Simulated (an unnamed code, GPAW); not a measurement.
# Ballistic transport through methylbenzenedithiol between two Al chains, from relaxation to T(E), part 2 of 3

Aim: the conductance of methylbenzenedithiol between two Al chains after relaxation, and whether geometry, basis or functional moves it most.

GPAW 26.7.0 and the unnamed code; unnamed-code plane waves; relaxation of the junction with the lead ends held; PAW set soft_1 (the session's first sound run).

So far. Step 2 (Relaxation): The relaxation lowered the energy of the cell by 1.80 eV.

### 3. Plane-wave reference (PBE)

Plane waves give the reference curve, free of the bias of atom-centred orbitals.

This step: unnamed-code plane waves; Landauer transmission by layers, zero bias; PAW set soft_1 (unnamed code).

input.yaml

```yaml
crystal:
  lattice:
    - [16.3662195091, 0.0, 0.0]
    - [0.0, 11.1887076574, 0.0]
    - [0.0, 0.0, 39.0711640444]
  atoms:
    - { symbol: Al, position: [0.5, 0.5, 0.0307131878] }
    - { symbol: Al, position: [0.5, 0.5, 0.0921395635] }
    - { symbol: Al, position: [0.5, 0.5, 0.1535659391] }
    - { symbol: Al, position: [0.5, 0.5, 0.2149923148] }
    - { symbol: Al, position: [0.5, 0.5, 0.2764186905] }
    - { symbol: Al, position: [0.5979313975, 0.4801162682, 0.3270178252] }
    - { symbol: Al, position: [0.5412947032, 0.4846661068, 0.3895571656] }
    - { symbol: S, position: [0.6258396611, 0.4521102982, 0.4337888803] }
    - { symbol: C, position: [0.5640570568, 0.4519856815, 0.4713843076] }
    - { symbol: H, position: [0.4619412125, 0.3520790291, 0.4505803546] }
    - { symbol: H, position: [0.6554934666, 0.5476749079, 0.5000143135] }
    - { symbol: C, position: [0.4872842198, 0.3965574144, 0.473050722] }
    - { symbol: C, position: [0.5956953322, 0.5047507903, 0.5011102679] }
    - { symbol: C, position: [0.4436677761, 0.3961237038, 0.5035815961] }
    - { symbol: C, position: [0.5531678837, 0.5039414174, 0.5322277442] }
    - { symbol: H, position: [0.6498473477, 0.6014776003, 0.5575845435] }
    - { symbol: H, position: [0.3839393651, 0.3531537468, 0.5046601925] }
    - { symbol: C, position: [0.4755538994, 0.4490030611, 0.5333503179] }
    - { symbol: C, position: [0.5904881702, 0.5604801024, 0.5632709251] }
    - { symbol: H, position: [0.6010950487, 0.4937033185, 0.5837142875] }
    - { symbol: H, position: [0.5505799634, 0.6307794388, 0.5739654775] }
    - { symbol: S, position: [0.411173428, 0.4431022503, 0.5699668874] }
    - { symbol: Al, position: [0.4664999702, 0.4893754577, 0.620644661] }
    - { symbol: Al, position: [0.3889542486, 0.5072032808, 0.6782264515] }
    - { symbol: Al, position: [0.5, 0.5, 0.7235813095] }
    - { symbol: Al, position: [0.5, 0.5, 0.7850076852] }
    - { symbol: Al, position: [0.5, 0.5, 0.8464340609] }
    - { symbol: Al, position: [0.5, 0.5, 0.9078604365] }
    - { symbol: Al, position: [0.5, 0.5, 0.9692868122] }
kpoints:
  mp_grid: { grid: [1, 1, 2] }
hamiltonian:
  xc: pbe
  pseudopotentials: { kind: paw, paw: { folder: soft_1 } }
scf:
  occupations: { method: fermi_dirac, width: 0.1 }
output:
  transmission:
    leads: [[0, 1]]
    e_range: [-2, 2]
    de: 0.025
    kmesh: [1, 1]
    reduced_basis: true
  write_potential: true
  write_density: true
  volumetric_format: npy
```

On the command line:

```console
$ dft run input.yaml --threads 4 --pin off --max-ram 8192MiB --backend cpu --events-out ev --progress --plain --runs-dir out
```

Numbers of over 12 decimals in the logs are rounded to 6 here.

The log of the run:

```text
Engine: dft, x86_64-unknown-linux-gnu
Pseudopotentials: kind: paw
Pseudopotential: Al, paw, valence charge 3, recommended cutoff 420 eV (normal), soft_1/Al.paw
Pseudopotential: S, paw, valence charge 6, recommended cutoff 420 eV (normal), soft_1/S.paw
Pseudopotential: C, paw, valence charge 4, recommended cutoff 420 eV (normal), soft_1/C.paw
Pseudopotential: H, paw, valence charge 1, recommended cutoff 420 eV (normal), soft_1/H.paw
Functional definition: PBE
  parameter kappa = 0.804
  parameter beta = 0.066725
  exchange = pbe_x(kappa = kappa, mu = beta*pi^2/3)
  correlation = pbe_c(beta = beta)
Error: memory limit exceeded: the `transmission` phase of `transmission` needs 8.43 GiB against the run's memory maximum of 8.00 GiB; largest carriers: transmission 7.43 GiB, source scf tables 0.62 GiB, unmodelled-tail allowance 0.36 GiB, source scf state 0.02 GiB; the layers of output.transmission grow with the square of the cell's cross-section: a lower cutoff or a narrower output.transmission.e_range takes less, and so, most of all in a narrow cell, does a wider de; where no e_range is typed, a fill by count is planned with a gap of 40 thermal energies
with nothing else changed it takes a maximum of at least 8.43 GiB, with nothing to spare, and 9.28 GiB leaves up to a tenth: --max-ram 9.28GiB where that set the maximum, else more of the term that did, and with no share typed, where 9.28 GiB is over 0.88 of the host's memory or its container's limit, a share of 0.88 or more that holds the maximum too (--max-ram-frac F), where one does; The budget is ten elevenths of [...]
`transmission` follows the SCF: where the deck gives it k-points, a mesh or a band count of its own, those are what to reduce (not on a resume, whose deck is fixed)
```

It took 1.1 s on 4 threads of AMD EPYC 9R14 (Zen 4), shared host; peak memory 0.52 GiB.

The run ended with an error.

The program's message: “Error: memory limit exceeded: the `transmission` phase of `transmission` needs 8.43 GiB against the run's memory maximum of 8.00 GiB; largest carriers: transmission 7.43 GiB, source scf tables 0.62 Gi …”

### 4. GPAW, dzp

The script solves lead and junction separately, takes H and S in the orbital basis, and joins semi-infinite leads through their self-energies; the dzp basis is the working standard.

This step: GPAW LCAO, PAW setups; Landauer transmission from Green's functions with principal layers (ASE), zero bias (GPAW 26.7.0).

run.py

```python
import json
import numpy as np
from ase import Atoms
from ase.transport.calculators import TransportCalculator
from gpaw import GPAW, FermiDirac
from gpaw.lcao.tools import get_lcao_hamiltonian
from scipy.linalg import eigh

# The junction with lead layers at both ends, along the third cell vector
device = Atoms(
    ['Al', 'Al', 'Al', 'Al', 'Al', 'Al', 'Al', 'S', 'C', 'H', 'H', 'C', 'C', 'C', 'C', 'H', 'H', 'C', 'C', 'H', 'H', 'S', 'Al', 'Al', 'Al', 'Al', 'Al', 'Al', 'Al'],
    positions=[
        [8.18311, 5.59435, 1.20000],
        [8.18311, 5.59435, 3.60000],
        [8.18311, 5.59435, 6.00000],
        [8.18311, 5.59435, 8.40000],
        [8.18311, 5.59435, 10.80000],
        [9.78588, 5.37188, 12.77697],
        [8.85895, 5.42279, 15.22045],
        [10.24263, 5.05853, 16.94864],
        [9.23148, 5.05714, 18.41753],
        [7.56023, 3.93931, 17.60470],
        [10.72795, 6.12777, 19.53614],
        [7.97500, 4.43696, 18.48264],
        [9.74928, 5.64751, 19.57896],
        [7.26116, 4.43211, 19.67552],
        [9.05327, 5.63845, 20.79476],
        [10.63554, 6.72976, 21.78548],
        [6.28364, 3.95133, 19.71766],
        [7.78302, 5.02376, 20.83862],
        [9.66406, 6.27105, 22.00765],
        [9.83765, 5.52390, 22.80640],
        [9.01091, 7.05761, 22.42550],
        [6.72935, 4.95774, 22.26927],
        [7.63484, 5.47548, 24.24931],
        [6.36571, 5.67495, 26.49910],
        [8.18311, 5.59435, 28.27116],
        [8.18311, 5.59435, 30.67116],
        [8.18311, 5.59435, 33.07116],
        [8.18311, 5.59435, 35.47116],
        [8.18311, 5.59435, 37.87116]],
    cell=[[16.36622, 0.0, 0.0], [0.0, 11.18871, 0.0], [0.0, 0.0, 39.07116]],
    pbc=True)

# One principal layer of the lead: the first 4 atoms of the device
lead = Atoms(
    ['Al', 'Al', 'Al', 'Al'],
    positions=[
        [8.18311, 5.59435, 1.20000],
        [8.18311, 5.59435, 3.60000],
        [8.18311, 5.59435, 6.00000],
        [8.18311, 5.59435, 8.40000]],
    cell=[[16.36622, 0.0, 0.0], [0.0, 11.18871, 0.0], [0.0, 0.0, 9.6]],
    pbc=True)

settings = dict(mode='lcao', basis='dzp', xc='PBE', h=0.2,
                occupations=FermiDirac(0.1), maxiter=250,
                mixer=dict(beta=0.1, nmaxold=8, weight=100.0),
                convergence=dict(density=0.0001))
energies = np.arange(-2, 2 + 1e-9, 0.025)
eta = 0.0001
n1, n2 = 1, 1
# k and -k transmit alike, so half of the mesh across the current serves
mesh = [(i, j) for i in range(n1) for j in range(n2) if (i, j) <= (-i % n1, -j % n2)]
weights = np.array([1 if (i, j) == (-i % n1, -j % n2) else 2 for i, j in mesh]) / (n1 * n2)

# [... helper functions left out ...]
fermi_lead = ground_state(lead, (1, 1, 12), 'lead.txt')
fermi_device = ground_state(device, (1, 1, 2), 'device.txt')
# [... loop over the mesh left out, but for ...]
        # Shift the lead onto the potential of the device's first layer
        shift = ((H[:, 0, 0] - H0[:, 0, 0]) / S0[0, 0]).real.mean()
# [...]
kT = 8.617333e-5 * 300
bias = [0.1, 0.2, 0.5, 1.0, 1.5, 2.0]
# [... integrals and printing left out ...]
```

On the command line:

```console
$ OMP_NUM_THREADS=1 OPENBLAS_NUM_THREADS=1 python run.py
```

The log of the run:

```text
basis functions: device 329, principal layer 52
Fermi level: lead -3.7147 eV, device -3.4770 eV; lead shifted by 0.0199 eV
largest coupling past the next layer 1.37e-15 eV, largest misfit of the first layer 0.065 eV
  E-E_F (eV)   T (one spin)  channels
    -2.000    4.8381e-03    1.0000
    -1.975    5.8525e-03    1.0000
    -1.950    7.2322e-03    1.0000
    -1.925    9.1304e-03    1.0000
    -1.900    1.1777e-02    1.0000
    -1.875    1.5519e-02    1.0000
    -1.850    2.0887e-02    1.0000
    -1.825    2.8688e-02    1.0000
    -1.800    4.0133e-02    1.0000
    -1.775    5.6985e-02    1.0000
    -1.750    8.1650e-02    1.0000
    -1.725    1.1703e-01    1.0000
    -1.700    1.6583e-01    1.0000
    -1.675    2.2923e-01    1.0000
    -1.650    3.0498e-01    1.0000
    -1.625    3.8591e-01    1.0000
[...]
1.825    6.3007e-02    3.0000
     1.850    6.7246e-02    3.0000
     1.875    7.2101e-02    3.0000
     1.900    7.7643e-02    3.0000
     1.925    8.3955e-02    3.0000
     1.950    9.1131e-02    3.0000
     1.975    9.9283e-02    3.0000
     2.000    1.0853e-01    3.0000
conductance at 300 K: 0.012206 G0 a cell; thermopower -9.847 uV/K
current from the zero-bias T(E) at 0.1 V: 0.094082 uA
current from the zero-bias T(E) at 0.2 V: 0.18529 uA
current from the zero-bias T(E) at 0.5 V: 0.42433 uA
current from the zero-bias T(E) at 1.0 V: 0.76632 uA
current from the zero-bias T(E) at 1.5 V: 1.1619 uA
current from the zero-bias T(E) at 2.0 V: 1.6209 uA
```

This step gave:

```
conductance                                             : 0.01221 G₀
thermopower                                             : -9.847 μV/K
largest coupling past the next principal layer          : 1.37e-15 eV
largest misfit of the first principal layer             : 0.06497 eV
shift that aligns the lead                              : 0.01989 eV
basis functions of the junction                         : 329
basis functions of a principal layer                    : 52
transmission at the Fermi level (one spin)              : 0.01239
open channels of the lead at the Fermi level (one spin) : 2
```

One spin. The transmission, zone mean by energy, zero at the Fermi level:

energy (eV), transmission, zone mean and a bar:
```
   -2.000      0.005 
   -1.800      0.040 ##
   -1.600      0.459 ###################
   -1.550      0.516 ######################
   -1.400      0.299 #############
   -1.325      0.714 ##############################
   -1.200      0.000 
   -1.000      0.000 
   -0.800      0.000 
   -0.600      0.000 
   -0.400      0.000 
   -0.200      0.005 
    0.000      0.012 #
    0.200      0.014 #
    0.400      0.017 #
    0.600      0.020 #
    0.800      0.022 #
    1.000      0.026 #
    1.200      0.033 #
    1.400      0.045 ##
    1.600      0.045 ##
    1.800      0.059 ##
    2.000      0.109 #####
```

Crossings of the lead's bands, unfolded to its shortest repeat. Table of open channels, zone mean by energy, zero at the Fermi level:

energy (eV), open channels, zone mean and a bar:
```
   -2.000       1.00 ##########
   -1.800       1.00 ##########
   -1.600       1.00 ##########
   -1.400       1.00 ##########
   -1.200       0.00 
   -1.000       0.00 
   -0.800       0.00 
   -0.600       0.00 
   -0.400       0.00 
   -0.200       2.00 ####################
    0.000       2.00 ####################
    0.200       2.00 ####################
    0.400       2.00 ####################
    0.600       2.00 ####################
    0.800       2.00 ####################
    1.000       3.00 ##############################
    1.200       3.00 ##############################
    1.400       3.00 ##############################
    1.600       3.00 ##############################
    1.800       3.00 ##############################
    2.000       3.00 ##############################
```

Not self-consistent under bias; the bias window is split evenly. Table of current through one cell, from the zero-bias transmission by bias:

| bias (V) | current through one cell, from the zero-bias transmission (μA) |
| --- | --- |
| 0.100 | 0.0941 |
| 0.200 | 0.185 |
| 0.500 | 0.424 |
| 1.000 | 0.766 |
| 1.500 | 1.16 |
| 2.000 | 1.62 |

Table of transmission of the three most open eigenchannels by energy, zero at the Fermi level:

| energy (eV) | channel 1 | channel 2 | channel 3 |
| --- | --- | --- | --- |
| -2.000 | 0.00484 | 0 | 0 |
| -1.900 | 0.0118 | 0 | 0 |
| -1.800 | 0.0401 | 0 | 0 |
| -1.700 | 0.166 | 0 | 0 |
| -1.600 | 0.459 | 0 | 0 |
| -1.500 | 0.428 | 0 | 0 |
| -1.400 | 0.299 | 0 | 0 |
| -1.300 | 0.107 | 0 | 0 |
| -1.200 | 4.4e-10 | 0 | 0 |
| -1.100 | 2.2e-11 | 0 | 0 |
| -1.000 | 5.0e-12 | 0 | 0 |
| -0.900 | 3.5e-12 | 0 | 0 |
| -0.800 | 3.6e-11 | 0 | 0 |
| -0.700 | 2.5e-11 | 0 | 0 |
| -0.600 | 0 | 0 | 0 |
| -0.500 | 0 | 0 | 0 |
| -0.400 | 3.8e-11 | 1.5e-12 | 0 |
| -0.300 | 0.00187 | 3.6e-5 | 0 |
| -0.200 | 0.00534 | 9.5e-5 | 0 |
| -0.100 | 0.00972 | 1.9e-4 | 0 |
| 0.000 | 0.0121 | 3.1e-4 | 0 |
| 0.100 | 0.0129 | 4.2e-4 | 0 |
| 0.200 | 0.0136 | 5.0e-4 | 0 |
| 0.300 | 0.0149 | 5.5e-4 | 0 |
| 0.400 | 0.0165 | 6.0e-4 | 0 |
| 0.500 | 0.0181 | 6.5e-4 | 0 |
| 0.600 | 0.0195 | 6.9e-4 | 0 |
| 0.700 | 0.0206 | 7.4e-4 | 0 |
| 0.800 | 0.0217 | 7.9e-4 | 0 |
| 0.900 | 0.0230 | 8.5e-4 | 8.7e-12 |
| 1.000 | 0.0244 | 0.00160 | 2.9e-5 |
| 1.100 | 0.0262 | 0.00260 | 6.4e-5 |
| 1.200 | 0.0292 | 0.00391 | 9.5e-5 |
| 1.300 | 0.0337 | 0.00546 | 1.2e-4 |
| 1.400 | 0.0379 | 0.00659 | 1.5e-4 |
| 1.500 | 0.0392 | 0.00628 | 1.6e-4 |
| 1.600 | 0.0405 | 0.00472 | 1.6e-4 |
| 1.700 | 0.0459 | 0.00328 | 1.3e-4 |
| 1.800 | 0.0568 | 0.00244 | 8.7e-5 |
| 1.900 | 0.0755 | 0.00205 | 4.7e-5 |
| 2.000 | 0.107 | 0.00190 | 1.9e-5 |

Couplings past the next layer reach 1.4e-15 eV, small enough to drop; the matrix elements of the cell's first layer differ from the bulk lead's by up to 0.065 eV. That layer keeps its own values in the calculation, and only beyond it is the lead taken as perfect. The Fermi levels of lead and junction count from different zeros of potential, one for each periodic cell; with both set to zero, the small remaining shift is what aligns them. By hand: G = 0.01221 × 77.48 μS = 0.946 μS, a resistance of 1057 kΩ; at 0.1 V a linear junction would pass 0.0946 μA, and the integral over the bias window gives 0.0941 μA. Mott's formula, S = -(π²/3)(k_B²T/e) d ln T/dE, has the prefactor 7.33 μV/K·eV at 300 K; T = 0.01199 at -0.025 eV and 0.01269 at 0.025 eV give a slope of 1.14 per eV and S = -8.33 μV/K, beside -9.85 μV/K from the thermal integral, which interpolates the same grid.

### 5. GPAW, szp: basis = "szp(dzp)"

One radial function a shell plus polarisation makes the matrices smaller; the question is what that costs.

run.py: that of step 4 with these lines changed.

```diff
@@ -55,3 +55,3 @@
 
-settings = dict(mode='lcao', basis='dzp', xc='PBE', h=0.2,
+settings = dict(mode='lcao', basis='szp(dzp)', xc='PBE', h=0.2,
                 occupations=FermiDirac(0.1), maxiter=250,
```

The log of the run:

```text
basis functions: device 231, principal layer 36
Fermi level: lead -4.2340 eV, device -3.9660 eV; lead shifted by 0.0286 eV
largest coupling past the next layer 1.49e-15 eV, largest misfit of the first layer 0.073 eV
  E-E_F (eV)   T (one spin)  channels
    -2.000    1.5260e-02    1.0000
    -1.975    2.0520e-02    1.0000
    -1.950    2.8387e-02    1.0000
    -1.925    4.0384e-02    1.0000
    -1.900    5.8964e-02    1.0000
    -1.875    8.7934e-02    1.0000
    -1.850    1.3263e-01    1.0000
    -1.825    1.9893e-01    1.0000
    -1.800    2.8957e-01    1.0000
    -1.775    3.9861e-01    1.0000
    -1.750    5.1059e-01    1.0000
    -1.725    6.1001e-01    1.0000
    -1.700    6.9046e-01    1.0000
    -1.675    7.5268e-01    1.0000
    -1.650    7.9785e-01    1.0000
    -1.625    8.2448e-01    1.0000
[...]
1.825    5.8176e-01    3.0000
     1.850    6.7025e-01    3.0000
     1.875    7.9350e-01    3.0000
     1.900    9.5280e-01    3.0000
     1.925    9.6956e-01    3.0000
     1.950    9.8734e-01    3.0000
     1.975    1.0010e+00    3.0000
     2.000    9.9413e-01    3.0000
conductance at 300 K: 0.01396 G0 a cell; thermopower -12.73 uV/K
current from the zero-bias T(E) at 0.1 V: 0.10753 uA
current from the zero-bias T(E) at 0.2 V: 0.21145 uA
current from the zero-bias T(E) at 0.5 V: 0.48708 uA
current from the zero-bias T(E) at 1.0 V: 0.94881 uA
current from the zero-bias T(E) at 1.5 V: 1.5538 uA
current from the zero-bias T(E) at 2.0 V: 2.3559 uA
```

This step gave:

| Item | Value |
| --- | --- |
| conductance | 0.01396 G₀ |
| thermopower | -12.73 μV/K |
| largest coupling past the next principal layer | 1.49e-15 eV |
| largest misfit of the first principal layer | 0.07312 eV |
| shift that aligns the lead | 0.02864 eV |
| basis functions of the junction | 231 |
| basis functions of a principal layer | 36 |
| transmission at the Fermi level (one spin) | 0.01419 |

One spin. The transmission, zone mean by energy, zero at the Fermi level:

| energy (eV) | transmission, zone mean |
| --- | --- |
| -2.000 | 0.0153 |
| -1.800 | 0.290 |
| -1.600 | 0.828 |
| -1.400 | 0.00987 |
| -1.200 | 1.2e-11 |
| -1.000 | 1.8e-12 |
| -0.800 | 2.2e-11 |
| -0.600 | 0 |
| -0.400 | 1.0e-12 |
| -0.200 | 0.00491 |
| 0.000 | 0.0142 |
| 0.200 | 0.0175 |
| 0.400 | 0.0239 |
| 0.600 | 0.0305 |
| 0.800 | 0.0375 |
| 1.000 | 0.0485 |
| 1.200 | 0.0703 |
| 1.400 | 0.114 |
| 1.600 | 0.200 |
| 1.800 | 0.507 |
| 2.000 | 0.994 |

Crossings of the lead's bands, unfolded to its shortest repeat. Open channels, zone mean against energy, zero at the Fermi level:

energy (eV), open channels, zone mean and a bar:
```
   -2.000       1.00 ##########
   -1.900       1.00 ##########
   -1.800       1.00 ##########
   -1.700       1.00 ##########
   -1.600       1.00 ##########
   -1.500       1.00 ##########
   -1.400       1.00 ##########
   -1.300       0.00 
   -1.200       0.00 
   -1.100       0.00 
   -1.000       0.00 
   -0.900       0.00 
   -0.800       0.00 
   -0.700       0.00 
   -0.600       0.00 
   -0.500       0.00 
   -0.400       0.00 
   -0.300       2.00 ####################
   -0.200       2.00 ####################
   -0.100       2.00 ####################
    0.000       2.00 ####################
    0.100       2.00 ####################
    0.200       2.00 ####################
    0.300       2.00 ####################
    0.400       2.00 ####################
    0.500       2.00 ####################
    0.600       2.00 ####################
    0.700       2.00 ####################
    0.800       3.00 ##############################
    0.900       3.00 ##############################
    1.000       3.00 ##############################
    1.100       3.00 ##############################
    1.200       3.00 ##############################
    1.300       3.00 ##############################
    1.400       3.00 ##############################
    1.500       3.00 ##############################
    1.600       3.00 ##############################
    1.700       3.00 ##############################
    1.800       3.00 ##############################
    1.900       3.00 ##############################
    2.000       3.00 ##############################
```

Not self-consistent under bias; the bias window is split evenly. Current through one cell, from the zero-bias transmission against bias:

| bias (V) | current through one cell, from the zero-bias transmission (μA) |
| --- | --- |
| 0.100 | 0.108 |
| 0.200 | 0.211 |
| 0.500 | 0.487 |
| 1.000 | 0.949 |
| 1.500 | 1.55 |
| 2.000 | 2.36 |

Table of transmission of the three most open eigenchannels by energy, zero at the Fermi level:

| energy (eV) | channel 1 | channel 2 | channel 3 |
| --- | --- | --- | --- |
| -2.000 | 0.0153 | 0 | 0 |
| -1.800 | 0.290 | 0 | 0 |
| -1.600 | 0.828 | 0 | 0 |
| -1.400 | 0.00987 | 0 | 0 |
| -1.200 | 1.2e-11 | 0 | 0 |
| -1.000 | 1.8e-12 | 0 | 0 |
| -0.800 | 2.2e-11 | 0 | 0 |
| -0.600 | 0 | 0 | 0 |
| -0.400 | 0 | 0 | 0 |
| -0.200 | 0.00480 | 1.1e-4 | 0 |
| 0.000 | 0.0138 | 4.3e-4 | 0 |
| 0.200 | 0.0167 | 7.6e-4 | 0 |
| 0.400 | 0.0228 | 0.00109 | 0 |
| 0.600 | 0.0290 | 0.00150 | 0 |
| 0.800 | 0.0355 | 0.00198 | 5.2e-6 |
| 1.000 | 0.0446 | 0.00383 | 5.8e-5 |
| 1.200 | 0.0622 | 0.00803 | 1.0e-4 |
| 1.400 | 0.0998 | 0.0140 | 1.4e-4 |
| 1.600 | 0.187 | 0.0128 | 1.0e-4 |
| 1.800 | 0.491 | 0.0165 | 1.8e-6 |
| 2.000 | 0.990 | 0.00411 | 4.6e-4 |

The conductance, 0.0140 G₀, lies 14 % above that of the dzp run.

(Continued in part 3 of 3.)

[Logs are printed without paths, hosts, clocks, repeated set-up lines and the standing remarks that a program may print on its own settings, such as how far it seeks lower states.]

[Hosts, paths, dates, database ids (printed as entryN), source tags and the programs' standing remarks are cut or masked in the printed files.]
